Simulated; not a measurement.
# MnIn2Se2S2 monolayer: Hubbard U from linear response, part 2 of 3

Aim: see how the computed U of Mn in MnIn2Se2S2 monolayer follows the conditions that the steps change.

functionals named at each step; plane waves, U on orthogonalised atomic orbitals unless named otherwise, collinear spin, no spin–orbit coupling.

So far, computed U (eV): step 3 (PBE, q-mesh 2×2×1) 4.61; step 4 (PBE, q-mesh 2×2×1, from U = 3 eV) 4.23; step 5 (PBE, q-mesh 2×2×1, from U = 1.5 eV) 4.40; step 6 (PBE, q-mesh 2×2×1, strain in the plane to area × 0.92) 4.61.

## Step 7: PBE, q-mesh 2×2×1, 0.25 electrons a magnetic atom

Level of this step: PBE with U on Mn d by linear response, ortho-atomic projectors.

Added charge changes the screening, and the filling of the shell where it goes there.

The input, input.yaml:

```yaml
crystal:
  lattice:
    - [4.073499722, 0.0, 0.0]
    - [-2.036749861, 3.527754241, 0.0]
    - [0.0, 0.0, 24.771321]
  atoms:
    - { symbol: Mn, position: [0.0, 0.0, 0.336747], spin: 4.7 }
    - { symbol: Se, position: [0.666666667, 0.333333333, 0.302769] }
    - { symbol: S, position: [0.0, 0.0, 0.436446] }
    - { symbol: In, position: [0.666666667, 0.333333333, 0.487887] }
    - { symbol: S, position: [0.333333333, 0.666666667, 0.547304] }
    - { symbol: In, position: [0.333333333, 0.666666667, 0.648374] }
    - { symbol: Se, position: [0.666666667, 0.333333333, 0.697231] }
magnetization:
  spin_polarized: true
total_charge: -0.25
kpoints:
  mp_grid: { grid: [6, 6, 1] }
hamiltonian:
  xc: pbe
  hubbard:
    sites: [{ species: Mn, l: d, u_eff: linear-response }]
    projectors: ortho-atomic
    lr: { qmesh: [2, 2, 1] }
scf:
  occupations: { method: fermi_dirac, width: 0.1 }
output:
  eigenvalues: true
```

Run with:

```sh
$ dft run input.yaml --threads 4 --pin off --max-ram 8192MiB --backend cpu --events-out ev --progress --plain --runs-dir out
```

Numbers of over 12 decimals in the logs are rounded to 6 here.

Log:

```text
[...]
LR-U cycle 1: input U_eff = [0.000] eV
Crystal: 7 atoms, lattice volume = 355.971 Å³
Basis set: ecut = 420 eV, 6911 PW (Γ)
Bands: 54, of which v1, the nominal top of the filled ones, is band 43 counted from 1 (42 counted from 0)
Symmetry: 6 space group operations
[...]
k-points: 7 of 36 (time reversal used)
[...]
k-point 0 ↑: bands = [... 39 lower, -0.1775, 0.0146, 0.0146, 0.9556, 1.8400, 2.6957, 2.8468, 2.8468, ... 7 higher]
  k-point 1 ↑: bands = [... 39 lower, -0.5648, -0.5118, 0.1506, 1.4075, 1.6587, 2.4733, 2.5282, 3.1452, ... 7 higher]
  k-point 2 ↑: bands = [... 39 lower, -1.0607, -0.8322, 0.0813, 0.1197, 1.5979, 1.8192, 2.5892, 2.9242, ... 7 higher]
  k-point 6 ↓: bands = [... 39 lower, 1.1644, 3.2367, 3.3458, 4.2515, 4.8112, 5.5522, 5.6668, 5.7155, ... 7 higher]
Occupation matrices written to <dir>
[key lines of the parts left out:]
SCF converged after 18 iterations
Magnetization: 4.7198 μB (44.9849 up, 40.2651 down)
Free energy (F): -27838.504996 eV
Fermi energy:    2.418421 eV
```

Elapsed: 1.7 min, on 4 threads of Arm Neoverse V1, shared host; peak memory 1.7 GiB.

Site by site:

```tsv
site	electrons	χ₀ (1/eV)	χ (1/eV)	U (eV)
Mn1	5.436	-0.3369	-0.1337	4.51
```

For Mn1 the on-site elements alone give 1/χ₀ − 1/χ = 4.51 eV, the inverses of the full matrices 4.50 eV, and the program reports 4.51 eV, after an interpolation towards a dense mesh that it makes on unshifted meshes and on single cells of several shells. The state, moments and gap printed next belong to the closing SCF at this U.

Read from the output:

- magnetization: 4.72 μB
- final state: ferromagnetic
- largest moment: 4.332 μB

U on Mn is 4.51 eV. No earlier run differs from this one in a single respect, so no shift is read off.

## Step 8: PBE, q-mesh 2×2×1, from U = 6 eV

The response is now measured on a state that already has a U. Where the value that comes out equals the one put in, U is self-consistent.

input.yaml: that of step 7 with these lines changed.

```diff
@@ -15,3 +15,2 @@
   spin_polarized: true
-total_charge: -0.25
 kpoints:
@@ -21,3 +20,3 @@
   hubbard:
-    sites: [{ species: Mn, l: d, u_eff: linear-response }]
+    sites: [{ species: Mn, l: d, u_eff: linear-response, starting_u: 6.0 }]
     projectors: ortho-atomic
@@ -25,3 +24,3 @@
 scf:
-  occupations: { method: fermi_dirac, width: 0.1 }
+  occupations: { method: fermi_dirac, width: 0.05 }
 output:
```

Log:

```text
[...]
LR-U cycle 1: input U_eff = [6.000] eV
Crystal: 7 atoms, lattice volume = 355.971 Å³
Basis set: ecut = 420 eV, 6911 PW (Γ)
Bands: 54, of which v1, the nominal top of the filled ones, is band 43 counted from 1 (42 counted from 0)
Symmetry: 6 space group operations
[...]
k-points: 7 of 36 (time reversal used)
[...]
k-point 0 ↑: bands = [... 39 lower, -1.0970, -0.8991, -0.8991, 0.1472, 1.0216, 1.8517, 2.0848, 2.0848, ... 7 higher]
  k-point 1 ↑: bands = [... 39 lower, -1.4767, -1.4134, -0.7670, 0.6164, 0.9307, 1.6759, 1.7104, 2.2499, ... 7 higher]
  k-point 2 ↑: bands = [... 39 lower, -1.9697, -1.6721, -0.7962, -0.6824, 0.8514, 1.0508, 1.6944, 2.0306, ... 7 higher]
  k-point 6 ↓: bands = [... 39 lower, 0.3761, 2.3444, 2.4299, 3.3914, 3.7681, 4.5312, 4.6202, 4.6654, ... 7 higher]
Occupation matrices written to <dir>
[key lines of the parts left out:]
SCF converged after 17 iterations
Magnetization: 4.6609 μB (44.8304 up, 40.1696 down)
Free energy (F): -27839.064115 eV
Fermi energy:    1.481611 eV
```

Run time: 97 s. Hardware: 4 threads; peak memory 1.7 GiB; 6.2 min of CPU time.

The response of each shell:

```tsv
site	electrons	χ₀ (1/eV)	χ (1/eV)	U (eV)
Mn1	5.217	-0.08962	-0.06610	3.96
```

For Mn1 the on-site elements alone give 1/χ₀ − 1/χ = 3.97 eV, the inverses of the full matrices 3.95 eV, and the program reports 3.96 eV, after an interpolation towards a dense mesh that it makes on unshifted meshes and on single cells of several shells. The state, moments and gap printed next belong to the closing SCF at this U.

Numbers from this step:

| Quantity | Value |
| --- | --- |
| magnetization | 4.661 μB |
| final state | ferromagnetic |
| largest moment | 4.296 μB |

U on Mn is 3.96 eV here against 4.40 eV (-10 %) in the run that differs in the starting U alone (PBE, q-mesh 2×2×1, from U = 1.5 eV), at 1.0 times its CPU time.

## Step 9: PBE, q-mesh 2×2×1, strain in the plane to area × 1.04

A change of volume alters both the overlap and the screening, so U need not stay put.

The cell differs from that of the last finished run.

input.yaml: that of step 8 with these lines changed.

```diff
@@ -2,4 +2,4 @@
   lattice:
-    - [4.073499722, 0.0, 0.0]
-    - [-2.036749861, 3.527754241, 0.0]
+    - [4.1541709142, 0.0, 0.0]
+    - [-2.0770854571, 3.5976175428, 0.0]
     - [0.0, 0.0, 24.771321]
@@ -20,3 +20,3 @@
   hubbard:
-    sites: [{ species: Mn, l: d, u_eff: linear-response, starting_u: 6.0 }]
+    sites: [{ species: Mn, l: d, u_eff: linear-response }]
     projectors: ortho-atomic
```

Log:

```text
[...]
LR-U cycle 1: input U_eff = [0.000] eV
Crystal: 7 atoms, lattice volume = 370.210 Å³
Basis set: ecut = 420 eV, 7121 PW (Γ)
Bands: 54, of which v1, the nominal top of the filled ones, is band 43 counted from 1 (42 counted from 0)
Symmetry: 6 space group operations
[...]
k-points: 7 of 36 (time reversal used)
[...]
k-point 0 ↑: bands = [... 39 lower, -1.3443, -1.1943, -1.1943, -0.2158, 0.6604, 1.4186, 1.6120, 1.6120, ... 7 higher]
  k-point 1 ↑: bands = [... 39 lower, -1.6992, -1.6311, -1.0497, 0.2547, 0.5635, 1.2699, 1.2998, 1.7689, ... 7 higher]
  k-point 2 ↑: bands = [... 39 lower, -2.1542, -1.8949, -1.0646, -0.9499, 0.5748, 0.6692, 1.3244, 1.6915, ... 7 higher]
  k-point 6 ↓: bands = [... 39 lower, 0.1688, 2.0174, 2.0664, 3.2382, 3.7761, 4.4779, 4.5385, 4.6099, ... 7 higher]
Occupation matrices written to <dir>
[key lines of the parts left out:]
SCF converged after 17 iterations
Magnetization: 4.6476 μB (44.8238 up, 40.1762 down)
Free energy (F): -27838.923023 eV
Fermi energy:    1.098942 eV
```

The job ended after 1.8 min (4 threads; peak memory 1.7 GiB; 6.8 min of CPU time).

Bare and screened response, and U:

```tsv
site	electrons	χ₀ (1/eV)	χ (1/eV)	U (eV)
Mn1	5.404	-0.3367	-0.1317	4.61
```

For Mn1 the on-site elements alone give 1/χ₀ − 1/χ = 4.62 eV, the inverses of the full matrices 4.60 eV, and the program reports 4.61 eV, after an interpolation towards a dense mesh that it makes on unshifted meshes and on single cells of several shells. The state, moments and gap printed next belong to the closing SCF at this U.

Numbers from this step:

- magnetization: 4.648 μB
- final state: ferromagnetic
- largest moment: 4.346 μB

U on Mn is 4.61 eV here against 4.61 eV (+0.0 %) in the run that differs in the volume alone (PBE, q-mesh 2×2×1, strain in the plane to area × 0.92), at 1.2 times its CPU time.

## Step 10: LDA, q-mesh 2×2×1

U mends what the functional lacks, so it depends on the functional.

input.yaml: that of step 9 with these lines changed.

```diff
@@ -2,4 +2,4 @@
   lattice:
-    - [4.1541709142, 0.0, 0.0]
-    - [-2.0770854571, 3.5976175428, 0.0]
+    - [4.073499722, 0.0, 0.0]
+    - [-2.036749861, 3.527754241, 0.0]
     - [0.0, 0.0, 24.771321]
@@ -18,3 +18,3 @@
 hamiltonian:
-  xc: pbe
+  xc: lda
   hubbard:
```

Log:

```text
[...]
LR-U cycle 1: input U_eff = [0.000] eV
Crystal: 7 atoms, lattice volume = 355.971 Å³
Basis set: ecut = 420 eV, 6911 PW (Γ)
Bands: 54, of which v1, the nominal top of the filled ones, is band 43 counted from 1 (42 counted from 0)
Symmetry: 6 space group operations
[...]
k-points: 7 of 36 (time reversal used)
[...]
k-point 0 ↑: bands = [... 39 lower, -1.3002, -1.1072, -1.1072, -0.2215, 0.6471, 1.4738, 1.6945, 1.6945, ... 7 higher]
  k-point 1 ↑: bands = [... 39 lower, -1.6967, -1.6433, -0.9658, 0.2692, 0.5495, 1.3227, 1.3293, 1.8849, ... 7 higher]
  k-point 2 ↑: bands = [... 39 lower, -2.1999, -1.9451, -1.0556, -0.9975, 0.5272, 0.6705, 1.3256, 1.6790, ... 7 higher]
  k-point 6 ↓: bands = [... 39 lower, 0.1052, 2.0083, 2.1012, 3.0556, 3.4446, 4.2033, 4.2931, 4.3554, ... 7 higher]
Occupation matrices written to <dir>
[key lines of the parts left out:]
SCF converged after 19 iterations
Magnetization: 4.6734 μB (44.8367 up, 40.1633 down)
Free energy (F): -27262.041940 eV
Fermi energy:    1.125784 eV
```

Wall time 1.7 min (4 threads); peak memory 1.6 GiB.

Site by site:

```tsv
site	electrons	χ₀ (1/eV)	χ (1/eV)	U (eV)
Mn1	5.455	-0.3980	-0.1394	4.66
```

For Mn1 the on-site elements alone give 1/χ₀ − 1/χ = 4.66 eV, the inverses of the full matrices 4.65 eV, and the program reports 4.66 eV, after an interpolation towards a dense mesh that it makes on unshifted meshes and on single cells of several shells. The state, moments and gap printed next belong to the closing SCF at this U.

Numbers from this step:

```yaml
magnetization: 4.673 μB
final_state: ferromagnetic
largest_moment: 4.293 μB
```

U on Mn is 4.66 eV here against 4.61 eV (+1 %) in the run that differs in the functional alone (PBE, q-mesh 2×2×1), at 1.0 times its CPU time.

## Step 11: PBEsol, q-mesh 2×2×1

U mends what the functional lacks, so it depends on the functional.

input.yaml: that of step 10 with these lines changed.

```diff
@@ -18,3 +18,3 @@
 hamiltonian:
-  xc: lda
+  xc: pbesol
   hubbard:
```

Log:

```text
[...]
LR-U cycle 1: input U_eff = [0.000] eV
Crystal: 7 atoms, lattice volume = 355.971 Å³
Basis set: ecut = 420 eV, 6911 PW (Γ)
Bands: 54, of which v1, the nominal top of the filled ones, is band 43 counted from 1 (42 counted from 0)
Symmetry: 6 space group operations
[...]
k-points: 7 of 36 (time reversal used)
[...]
k-point 0 ↑: bands = [... 39 lower, -1.1521, -0.9573, -0.9573, 0.0149, 0.8916, 1.7255, 1.9318, 1.9318, ... 7 higher]
  k-point 1 ↑: bands = [... 39 lower, -1.5472, -1.4854, -0.8172, 0.4801, 0.7749, 1.5554, 1.5654, 2.1354, ... 7 higher]
  k-point 2 ↑: bands = [... 39 lower, -2.0493, -1.7833, -0.8512, -0.8477, 0.7329, 0.8969, 1.5691, 1.9129, ... 7 higher]
  k-point 6 ↓: bands = [... 39 lower, 0.3004, 2.2461, 2.3456, 3.2502, 3.8504, 4.6406, 4.7047, 4.7747, ... 7 higher]
Occupation matrices written to <dir>
[key lines of the parts left out:]
SCF converged after 18 iterations
Magnetization: 4.6788 μB (44.8394 up, 40.1606 down)
Free energy (F): -27539.411659 eV
Fermi energy:    1.368301 eV
```

The job ended after 99 s (4 threads; peak memory 1.7 GiB).

Site by site:

```tsv
site	electrons	χ₀ (1/eV)	χ (1/eV)	U (eV)
Mn1	5.426	-0.3461	-0.1333	4.61
```

For Mn1 the on-site elements alone give 1/χ₀ − 1/χ = 4.61 eV, the inverses of the full matrices 4.60 eV, and the program reports 4.61 eV, after an interpolation towards a dense mesh that it makes on unshifted meshes and on single cells of several shells. The state, moments and gap printed next belong to the closing SCF at this U.

Read from the output:

| Quantity | Value |
| --- | --- |
| magnetization | 4.679 μB |
| final state | ferromagnetic |
| largest moment | 4.318 μB |

U on Mn is 4.61 eV here against 4.66 eV (-1 %) in the run that differs in the functional alone (LDA, q-mesh 2×2×1), at 0.98 times its CPU time.

## Step 12: PBE, q-mesh 2×2×1, strain in the plane to area × 1.08

A change of volume alters both the overlap and the screening, so U need not stay put.

The cell differs from that of the last finished run.

input.yaml: that of step 11 with these lines changed.

```diff
@@ -2,4 +2,4 @@
   lattice:
-    - [4.073499722, 0.0, 0.0]
-    - [-2.036749861, 3.527754241, 0.0]
+    - [4.2333050899, 0.0, 0.0]
+    - [-2.1166525449, 3.6661497492, 0.0]
     - [0.0, 0.0, 24.771321]
@@ -18,3 +18,3 @@
 hamiltonian:
-  xc: pbesol
+  xc: pbe
   hubbard:
```

Log:

```text
[...]
LR-U cycle 1: input U_eff = [0.000] eV
Crystal: 7 atoms, lattice volume = 384.449 Å³
Basis set: ecut = 420 eV, 7481 PW (Γ)
Bands: 54, of which v1, the nominal top of the filled ones, is band 43 counted from 1 (42 counted from 0)
Symmetry: 6 space group operations
[...]
k-points: 7 of 36 (time reversal used)
[...]
k-point 0 ↑: bands = [... 39 lower, -1.5497, -1.4375, -1.4375, -0.5361, 0.3369, 1.0513, 1.2084, 1.2084, ... 7 higher]
  k-point 1 ↑: bands = [... 39 lower, -1.8823, -1.8008, -1.2843, -0.0651, 0.2676, 0.8954, 0.9609, 1.3477, ... 7 higher]
  k-point 2 ↑: bands = [... 39 lower, -2.3027, -2.0439, -1.2879, -1.1502, 0.3301, 0.3454, 0.9866, 1.3844, ... 7 higher]
  k-point 6 ↓: bands = [... 39 lower, -0.0547, 1.6324, 1.8077, 3.1022, 3.5660, 4.1997, 4.2505, 4.3322, ... 7 higher]
Occupation matrices written to <dir>
[key lines of the parts left out:]
SCF converged after 16 iterations
Magnetization: 4.6368 μB (44.8184 up, 40.1816 down)
Free energy (F): -27838.799055 eV
Fermi energy:    0.740255 eV
```

Wall time 1.8 min (4 threads); peak memory 1.7 GiB.

Bare and screened response, and U:

```tsv
site	electrons	χ₀ (1/eV)	χ (1/eV)	U (eV)
Mn1	5.388	-0.3352	-0.1314	4.62
```

For Mn1 the on-site elements alone give 1/χ₀ − 1/χ = 4.63 eV, the inverses of the full matrices 4.60 eV, and the program reports 4.62 eV, after an interpolation towards a dense mesh that it makes on unshifted meshes and on single cells of several shells. The state, moments and gap printed next belong to the closing SCF at this U.

This step gave:

- magnetization: 4.637 μB
- final state: ferromagnetic
- largest moment: 4.363 μB

U on Mn is 4.62 eV here against 4.61 eV (+0.2 %) in the run that differs in the volume alone (PBE, q-mesh 2×2×1, strain in the plane to area × 1.04), at 1.0 times its CPU time.

## Step 13: PBE, q-mesh 2×2×1, strain in the plane to area × 0.96

A change of volume alters both the overlap and the screening, so U need not stay put.

The cell differs from that of the last finished run.

input.yaml: that of step 12 with these lines changed.

```diff
@@ -2,4 +2,4 @@
   lattice:
-    - [4.2333050899, 0.0, 0.0]
-    - [-2.1166525449, 3.6661497492, 0.0]
+    - [3.9911983145, 0.0, 0.0]
+    - [-1.9955991573, 3.4564791314, 0.0]
     - [0.0, 0.0, 24.771321]
```

Log:

```text
[...]
LR-U cycle 1: input U_eff = [0.000] eV
Crystal: 7 atoms, lattice volume = 341.733 Å³
Basis set: ecut = 420 eV, 6755 PW (Γ)
Bands: 54, of which v1, the nominal top of the filled ones, is band 43 counted from 1 (42 counted from 0)
Symmetry: 6 space group operations
[...]
k-points: 7 of 36 (time reversal used)
[...]
k-point 0 ↑: bands = [... 39 lower, -0.8316, -0.5895, -0.5895, 0.4924, 1.3785, 2.3224, 2.5323, 2.5323, ... 7 higher]
  k-point 1 ↑: bands = [... 39 lower, -1.2414, -1.1884, -0.4688, 0.9284, 1.2714, 2.0526, 2.1241, 2.7657, ... 7 higher]
  k-point 2 ↑: bands = [... 39 lower, -1.7782, -1.4757, -0.5129, -0.4773, 1.1230, 1.4090, 2.0644, 2.3749, ... 7 higher]
  k-point 6 ↓: bands = [... 39 lower, 0.6452, 2.6342, 2.8724, 3.5502, 4.2186, 5.0705, 5.1656, 5.1966, ... 7 higher]
Occupation matrices written to <dir>
[key lines of the parts left out:]
SCF converged after 16 iterations
Magnetization: 4.6910 μB (44.8455 up, 40.1545 down)
Free energy (F): -27838.851300 eV
Fermi energy:    1.862588 eV
```

The job ended after 96 s (4 threads; peak memory 1.6 GiB).

Site by site:

```tsv
site	electrons	χ₀ (1/eV)	χ (1/eV)	U (eV)
Mn1	5.445	-0.3437	-0.1329	4.61
```

For Mn1 the on-site elements alone give 1/χ₀ − 1/χ = 4.61 eV, the inverses of the full matrices 4.60 eV, and the program reports 4.61 eV, after an interpolation towards a dense mesh that it makes on unshifted meshes and on single cells of several shells. The state, moments and gap printed next belong to the closing SCF at this U.

Numbers from this step:

```yaml
magnetization: 4.691 μB
final_state: ferromagnetic
largest_moment: 4.292 μB
```

U on Mn is 4.61 eV here against 4.62 eV (-0.3 %) in the run that differs in the volume alone (PBE, q-mesh 2×2×1, strain in the plane to area × 1.08), at 0.89 times its CPU time.

## Step 14: PBE, q-mesh 2×2×1, from U = 4.5 eV

The response is now measured on a state that already has a U. Where the value that comes out equals the one put in, U is self-consistent.

input.yaml: that of step 13 with these lines changed.

```diff
@@ -2,4 +2,4 @@
   lattice:
-    - [3.9911983145, 0.0, 0.0]
-    - [-1.9955991573, 3.4564791314, 0.0]
+    - [4.073499722, 0.0, 0.0]
+    - [-2.036749861, 3.527754241, 0.0]
     - [0.0, 0.0, 24.771321]
@@ -20,3 +20,3 @@
   hubbard:
-    sites: [{ species: Mn, l: d, u_eff: linear-response }]
+    sites: [{ species: Mn, l: d, u_eff: linear-response, starting_u: 4.5 }]
     projectors: ortho-atomic
```

Log:

```text
[...]
LR-U cycle 1: input U_eff = [4.500] eV
Crystal: 7 atoms, lattice volume = 355.971 Å³
Basis set: ecut = 420 eV, 6911 PW (Γ)
Bands: 54, of which v1, the nominal top of the filled ones, is band 43 counted from 1 (42 counted from 0)
Symmetry: 6 space group operations
[...]
k-points: 7 of 36 (time reversal used)
[...]
k-point 0 ↑: bands = [... 39 lower, -1.0989, -0.9019, -0.9019, 0.1431, 1.0184, 1.8490, 2.0777, 2.0777, ... 7 higher]
  k-point 1 ↑: bands = [... 39 lower, -1.4789, -1.4164, -0.7694, 0.6103, 0.9229, 1.6735, 1.7035, 2.2479, ... 7 higher]
  k-point 2 ↑: bands = [... 39 lower, -1.9721, -1.6801, -0.7983, -0.6921, 0.8484, 1.0447, 1.6924, 2.0288, ... 7 higher]
  k-point 6 ↓: bands = [... 39 lower, 0.3812, 2.3439, 2.4305, 3.3905, 3.8122, 4.5773, 4.6640, 4.7110, ... 7 higher]
Occupation matrices written to <dir>
[key lines of the parts left out:]
SCF converged after 17 iterations
Magnetization: 4.6622 μB (44.8311 up, 40.1689 down)
Free energy (F): -27839.040751 eV
Fermi energy:    1.480767 eV
```

Elapsed: 97 s, on 4 threads; peak memory 1.7 GiB.

Site by site:

```tsv
site	electrons	χ₀ (1/eV)	χ (1/eV)	U (eV)
Mn1	5.260	-0.1203	-0.08057	4.09
```

For Mn1 the on-site elements alone give 1/χ₀ − 1/χ = 4.10 eV, the inverses of the full matrices 4.08 eV, and the program reports 4.09 eV, after an interpolation towards a dense mesh that it makes on unshifted meshes and on single cells of several shells. The state, moments and gap printed next belong to the closing SCF at this U.

This step gave:

```
magnetization  : 4.662 μB
final state    : ferromagnetic
largest moment : 4.302 μB
```

U on Mn is 4.09 eV here against 3.96 eV (+3 %) in the run that differs in the starting U alone (PBE, q-mesh 2×2×1, from U = 6 eV), at 1.00 times its CPU time.

(Continued in part 3 of 3.)

[Logs and program files are shortened in this print: banners, set-up blocks, solver, clock and traceback lines can be left out without a mark of their own.]

[Logs are printed without paths, hosts, clocks, repeated set-up lines and the standing remarks that a program may print on its own settings, such as how far it seeks lower states.]

[Hosts, paths, dates, database ids (printed as entryN), source tags and the programs' standing remarks are cut or masked in the printed files.]

[Where a cell is said to come from a database of computed structures, the database is the Materials Project.]
